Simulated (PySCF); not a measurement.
Gas-phase reaction: 4 SiH3I + 3 O ⇌ SiI4 + 3 H3SiOH

Method: PySCF energies plus ideal-gas RRHO corrections (1 bar). † marks an energy on the PBE0/def2-TZVP geometry and frequencies; other levels use their own. MP2 and CCSD(T) freeze the core. Open shells (unrestricted): O (multiplicity 3, electronic degeneracy 9); the rest are closed-shell singlets. Spin-orbit splitting is ignored; it lowers the true energy and changes the entropy of O. I: scalar-relativistic def2 core potential, no spin-orbit coupling. H3SiOH: computed as isolated molecules; such fragments, hydroxides, amides, oligomers or adducts are transient or little studied in the gas. MP2 isn't extrapolated to the basis-set limit; its ΔH°(298 K) is -1582.3 kJ in def2-SVP and -1762.3 kJ in def2-TZVPP. CCSD(T) isn't extrapolated to the basis-set limit. The harmonic model lacks anharmonicity and excited electronic states, which grow with temperature; levels with a mode under 35 cm⁻¹ are left out. Internal rotation in H3SiOH is treated as a harmonic vibration of one conformer, which makes the entropy rough. Soft modes under 120 cm⁻¹ make the harmonic entropy rough for SiI4.

| level | ΔE electronic, kJ | ΔH°(298 K), kJ | ΔS°(298 K), J/K | ΔG°(1200 K), kJ |
|---|---|---|---|---|
| BLYP/def2-TZVP† | -1680 | -1637 | -381 | -1178 |
| CCSD(T)/def2-SVP† | -1498 | -1455 | -381 | -996 |
| HF/def2-TZVP† | -1011 | -968 | -381 | -509 |
| M06-2X/def2-TZVP† | -1722 | -1678 | -381 | -1219 |
| MP2/def2-TZVPP† | -1806 | -1762 | -381 | -1303 |
| PBE0/def2-SVP† | -1607 | -1564 | -381 | -1105 |
| PBE0/def2-TZVP | -1662 | -1618 | -381 | -1159 |
| r2SCAN/def2-TZVP† | -1701 | -1658 | -381 | -1199 |
ΔH° is lowest at MP2/def2-TZVPP† and highest at HF/def2-TZVP†. No reference value is set beside these.
